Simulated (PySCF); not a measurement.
Gas-phase reaction: 4 Si + 5 H2 ⇌ i-Si4H10

Computed with PySCF and rigid-rotor harmonic-oscillator thermochemistry at 1 bar. † marks an energy on the PBE0/def2-TZVP geometry and frequencies; other levels use their own. 6-31G* has spherical d functions here. Open shells (unrestricted): Si (multiplicity 3); the rest are closed-shell singlets. Spin-orbit splitting is ignored; it lowers the true energy and changes the entropy of Si. B3LYP is the form with VWN-RPA correlation.

r2SCAN/def2-TZVP† gives ΔH°(298 K) = -1715 kJ.

Q: What do HF/6-31G*, B3LYP/6-31G*, PBE0/def2-TZVP give?

A: HF/6-31G*: -1272 kJ; B3LYP/6-31G*: -1580 kJ; PBE0/def2-TZVP: -1708 kJ. For scale, ΔH°(298 K) is -1715 kJ at this level, -1697 kJ at ωB97M-V/def2-TZVP†, and runs from -1972 to -1272 kJ over the 17 levels computed.
